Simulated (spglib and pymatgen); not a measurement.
# CeSiPt$_{3}$: a form to analyse

A powder of CeSiPt$_{3}$ is tetragonal.

Simulated powder pattern, Cu Kα, λ = 1.54184 Å (kinematic, ideal powder, no thermal factors, no anomalous dispersion; the 18 strongest lines at most, above 1 %, up to 2θ = 90°):

| 2θ (°) | I/Imax (%) |
|---|---|
| 16.14 | 14 |
| 27.24 | 5.7 |
| 32.61 | 18 |
| 35.16 | 100 |
| 39.57 | 12 |
| 44.44 | 34 |
| 45.62 | 18 |
| 49.80 | 4.5 |
| 54.98 | 6.0 |
| 56.20 | 15 |
| 59.84 | 7.3 |
| 61.00 | 6.9 |
| 64.67 | 11 |
| 68.94 | 7.0 |
| 73.27 | 5.2 |
| 74.32 | 6.8 |
| 75.79 | 22 |
| 82.69 | 7.0 |

### Question
Assign Miller indices and find the cell.

### Answer
Centring P, a = b = 4.0768 Å, c = 5.4926 Å, α = β = γ = 90.00°. Lines: 16.14° (001), 27.24° (101), 32.61° (002), 35.16° (111), 39.57° (102), 44.44° (200), 45.62° (112), 49.80° (003), 54.98° (103), 56.20° (202), 59.84° (113), 61.00° (212), 64.67° (220), 68.94° (203), 73.27° (213), 74.32° (222), 75.79° (311), 82.69° (312). The structure behind the pattern has space group P4mm (No. 99); the lines alone need not fix it.

Structure: Materials Project mp-1207119, relaxed with DFT. Analysis: spglib and pymatgen, 0.01 Å.
